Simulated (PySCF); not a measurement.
Gas-phase reaction: 2 SiHF₂ + Si₂H₆ = 4 SiH₂F

Energies from PySCF, thermal terms from the rigid-rotor harmonic-oscillator model, ideal gas at 1 bar. † marks an energy on the PBE0/def2-TZVP geometry and frequencies; other levels use their own. 6-31G* has spherical d functions here. Open shells (unrestricted): SiHF₂ (multiplicity 2), SiH₂F (multiplicity 2); the rest are closed-shell singlets. SiHF₂, SiH₂F: computed as isolated molecules; such fragments, hydroxides, amides, oligomers or adducts are transient or little studied in the gas.

HF/6-31G* gives ΔH°(298 K) = 291 kJ.

What do r2SCAN/def2-TZVP†, ωB97X-V/def2-TZVP†, LDA/def2-TZVP† give?

r2SCAN/def2-TZVP†: 357 kJ; ωB97X-V/def2-TZVP†: 381 kJ; LDA/def2-TZVP†: 412 kJ. For scale, ΔH°(298 K) is 291 kJ at this level, 380 kJ at ωB97M-V/def2-TZVP†, and runs from 277 to 412 kJ over the 19 levels computed († marks an energy on the PBE0/def2-TZVP geometry).
